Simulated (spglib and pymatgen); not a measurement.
Simulated powder pattern, Cu Kα1, λ = 1.54056 Å (kinematic, ideal powder, no thermal factors, no anomalous dispersion; the 14 strongest lines at most, above 1 %, up to 2θ = 90°):

```
2θ (°)  I/Imax (%)
------  ----------
15.05           30
18.12           25
22.52           73
26.71           43
28.14           25
30.80           16
31.23          100
32.47           30
33.27           20
33.28           18
43.18           18
45.98           26
47.77           17
50.08           27
```

Pick the candidate that matches the pattern.
A) Na2Eu2Ti3O10, I4/mmm (No. 139), a = b = 3.8619 Å, c = 28.6094 Å, α = β = γ = 90.00°
B) NaIn(GeO3)2, C2/c (No. 15), a = 10.2671 Å, b = 9.1449 Å, c = 5.6199 Å, α = γ = 90.00°, β = 107.29°
C) NaFe(GeO3)2, C2/c (No. 15), a = 10.1955 Å, b = 9.0345 Å, c = 5.5943 Å, α = γ = 90.00°, β = 107.81°
D) NaEuGeO4, Pnma (No. 62), a = 11.7634 Å, b = 6.6687 Å, c = 5.3795 Å, α = β = γ = 90.00°

D, NaEuGeO4, Pnma (No. 62), a = 11.7634 Å, b = 6.6687 Å, c = 5.3795 Å, α = β = γ = 90.00°

Other candidates: NaFe(GeO3)2, DFT-relaxed, Materials Project mp-22614; NaIn(GeO3)2, DFT-relaxed, Materials Project mp-1105143; Na2Eu2Ti3O10, DFT-relaxed, Materials Project mp-14996.

Coordinates from mp-1019727 of the Materials Project (computed, not measured). By spglib and pymatgen, symprec 0.01 Å.
